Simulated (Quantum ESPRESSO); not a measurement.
**Electric field gradients in AlP**

```
CELL_PARAMETERS angstrom
      3.86348     0.00000     0.00000
     -1.93174     3.34587     0.00000
      0.00000     0.00000     6.34144
ATOMIC_POSITIONS crystal
  Al 0.33333 0.66667 0.00007
  Al 0.66667 0.33333 0.50007
  P  0.33333 0.66667 0.37493
  P  0.66667 0.33333 0.87493
```
The cell comes from the Materials Project (a computed structure). It is AlP in P6₃mc; whether this form has been observed was not checked. Stability against distortions was not tested.

Principal values are ordered |Vxx| ≤ |Vyy| ≤ |Vzz|, η = (Vxx − Vyy)/Vzz, and C_Q = eQVzz/h is given by its size. Cores are frozen. P had no test against all-electron runs.

Quadrupole moments taken as inputs (sizes, barn, from the tables of PySCF and pymatgen): ²⁷Al 0.1466.

Q: What do the calculations give at each independent site (field gradients by a PBE PAW density (pw.x of a modified build of Quantum ESPRESSO, JTH datasets) with the all-electron reconstruction of Petrilli and co-workers, 20 Ha, k-mesh 7×7×4 through Γ)?

A: 
```tsv
site	site symmetry	Vzz (a.u.)	η_Q	∣C_Q∣ (MHz)
Al (atoms 1, 2)	3m	under 0.02	–	under 0.69 (²⁷Al)
P (atoms 3, 4)	3m	0.036	0.00	–
```
